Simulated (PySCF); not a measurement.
Gas-phase reaction: 2 InCl3 + InH3 = 3 InHCl2

Method: PySCF energies (xtb for GFN2) plus ideal-gas RRHO corrections (1 bar). † marks an energy on the PBE0/def2-TZVP geometry and frequencies; other levels use their own. MP2 and CCSD(T) freeze the core. All species are closed-shell singlets. B3LYP is the form with VWN-RPA correlation. In: scalar-relativistic def2 core potential, no spin-orbit coupling. InH3, InHCl2: computed as isolated molecules; such fragments, hydroxides, amides, oligomers or adducts are transient or little studied in the gas. MP2 isn't extrapolated to the basis-set limit; its ΔH°(298 K) is -39.5 kJ in def2-SVP and -52.5 kJ in def2-TZVPP. CCSD(T) isn't extrapolated to the basis-set limit; its ΔH°(298 K) is -39.5 kJ in def2-SVP and -50.9 kJ in def2-TZVPP. The harmonic model lacks anharmonicity and excited electronic states, which grow with temperature; levels with a mode under 35 cm⁻¹ are left out. Soft modes under 120 cm⁻¹ make the harmonic entropy rough for InCl3, InHCl2.

| level | ΔE electronic, kJ | ΔH°(298 K), kJ | ΔS°(298 K), J/K | ΔG°(1200 K), kJ |
|---|---|---|---|---|
| B3LYP/def2-TZVP† | -59 | -58 | 29 | -93 |
| BLYP/def2-TZVP† | -60 | -59 | 29 | -94 |
| CCSD(T)/def2-TZVPP† | -52 | -51 | 29 | -86 |
| GFN2-xTB | -65 | -66 | 25 | -97 |
| M06-2X/def2-TZVP† | -61 | -60 | 29 | -95 |
| MP2/def2-SVP† | -41 | -40 | 29 | -75 |
| PBE0/def2-QZVP† | -59 | -58 | 29 | -93 |
| PBE0/def2-TZVP | -58 | -57 | 29 | -92 |
| r2SCAN/def2-TZVP† | -61 | -59 | 29 | -94 |
| ωB97M-V/def2-TZVP† | -55 | -54 | 29 | -89 |
| ωB97X-V/def2-TZVP† | -56 | -54 | 29 | -89 |
ΔH° is lowest at GFN2-xTB and highest at MP2/def2-SVP†. No reference value is set beside these.
